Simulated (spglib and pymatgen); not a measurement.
# Ta₂PdSe₆ structure problem

```yaml
crystal:
  lattice:
    - [6.56897, -1.69983, 0.00000]
    - [6.56897, 1.69983, 0.00000]
    - [-5.09431, 0.00000, 9.46785]
  atoms:
    - { symbol: Ta, position: [0.68082, 0.68082, 0.29187] }
    - { symbol: Ta, position: [0.31918, 0.31918, 0.70813] }
    - { symbol: Pd, position: [0.00000, 0.00000, 0.00000] }
    - { symbol: Se, position: [0.21286, 0.21286, 0.12950] }
    - { symbol: Se, position: [0.78714, 0.78714, 0.87050] }
    - { symbol: Se, position: [0.66291, 0.66291, 0.53652] }
    - { symbol: Se, position: [0.33709, 0.33709, 0.46348] }
    - { symbol: Se, position: [0.01294, 0.01294, 0.23630] }
    - { symbol: Se, position: [0.98706, 0.98706, 0.76370] }
```

Question: Compute the reciprocal basis b1, b2, b3 (a_i·b_j = 2π δ_ij).

Answer: rows in 1/Å:
```
 0.4782  -1.8482   0.2573
 0.4782   1.8482   0.2573
 0.0000   0.0000   0.6636
```

Zone volume 1.173 Å⁻³.

Question: Reduce the Γ-centred 10×10×4 Monkhorst–Pack mesh by symmetry and time reversal: how many points are left?

Answer: 117 of 400.

Structure: Materials Project mp-8436, relaxed with DFT. By spglib and pymatgen, symprec 0.01 Å.
